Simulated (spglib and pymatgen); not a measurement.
Space group P-1 (No. 2); a = 9.706 Å, b = 9.895 Å, c = 10.633 Å, α = 89.44°, β = 82.97°, γ = 79.24°

```tsv
atom	site	symmetry	x	y	z
Tl	2i	1	0.1880	0.1576	0.1606
Tl	2i	1	0.3106	0.2834	0.7608
Tl	2i	1	0.5106	0.3748	0.3499
Tl	2i	1	0.8870	0.0471	0.3505
Tl	2i	1	0.0971	0.5715	0.3423
Tl	2i	1	0.3584	0.7728	0.0894
Ge	2i	1	0.4236	0.0156	0.4149
Ge	2i	1	0.9091	0.4281	0.0167
Te	2i	1	0.1313	0.6152	0.7423
Te	2i	1	0.3111	0.4409	0.0786
Te	2i	1	0.0030	0.7990	0.1097
Te	2i	1	0.6751	0.2113	0.5911
Te	2i	1	0.5774	0.0667	0.2100
Te	2i	1	0.2183	0.2227	0.4727
```

Problem. Do the factor-group analysis of the Γ-point phonons.

Solution. Point group -1, 28 atoms in the primitive cell, 84 modes. Γ = 42Ag + 42Au. Acoustic: 3Au. IR active: 39Au. Raman active: 42Ag. Silent: none. (Labels as in phonopy's character tables, standard setting.)

Coordinates from mp-17217 of the Materials Project (computed, not measured). Analysis: spglib and pymatgen, 0.01 Å.
